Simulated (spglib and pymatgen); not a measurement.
Space group Cm (No. 8); a = 5.715 Å, b = 9.898 Å, c = 6.672 Å, α = 90.00°, β = 106.61°, γ = 90.00°

```json
[
 {"atom": "Ta", "site": "4b", "symmetry": "1", "x": "0.3333", "y": "0.1667", "z": "0.4999"},
 {"atom": "Mo", "site": "2a", "symmetry": "m", "x": "0.3333", "y": "0.5000", "z": "0.4999"},
 {"atom": "S", "site": "4b", "symmetry": "1", "x": "0.0874", "y": "0.3356", "z": "0.2560"},
 {"atom": "S", "site": "2a", "symmetry": "m", "x": "0.0808", "y": "0.0000", "z": "0.2560"},
 {"atom": "S", "site": "2a", "symmetry": "m", "x": "0.2436", "y": "0.0000", "z": "0.7441"},
 {"atom": "S", "site": "4b", "symmetry": "1", "x": "0.2505", "y": "0.3356", "z": "0.7442"}
]
```

### Question
Expand the sites to the full conventional cell.

### Answer
18 atoms, in fractional coordinates:

| atom | x | y | z |
|---|---|---|---|
| Ta | 0.3333 | 0.1667 | 0.5000 |
| Ta | 0.3333 | 0.8333 | 0.5000 |
| Ta | 0.8333 | 0.3333 | 0.5000 |
| Ta | 0.8333 | 0.6667 | 0.5000 |
| Mo | 0.3333 | 0.5000 | 0.4999 |
| Mo | 0.8333 | 0.0000 | 0.4999 |
| S | 0.0874 | 0.3356 | 0.2560 |
| S | 0.0874 | 0.6644 | 0.2560 |
| S | 0.5874 | 0.1644 | 0.2560 |
| S | 0.5874 | 0.8356 | 0.2560 |
| S | 0.0808 | 0.0000 | 0.2560 |
| S | 0.5808 | 0.5000 | 0.2560 |
| S | 0.2436 | 0.0000 | 0.7441 |
| S | 0.7436 | 0.5000 | 0.7441 |
| S | 0.2505 | 0.3356 | 0.7442 |
| S | 0.2505 | 0.6644 | 0.7442 |
| S | 0.7505 | 0.1644 | 0.7442 |
| S | 0.7505 | 0.8356 | 0.7442 |

The structure is the DFT-relaxed one (GGA, GGA+U or r2SCAN) of Materials Project entry mp-1218002. By spglib and pymatgen, symprec 0.01 Å.
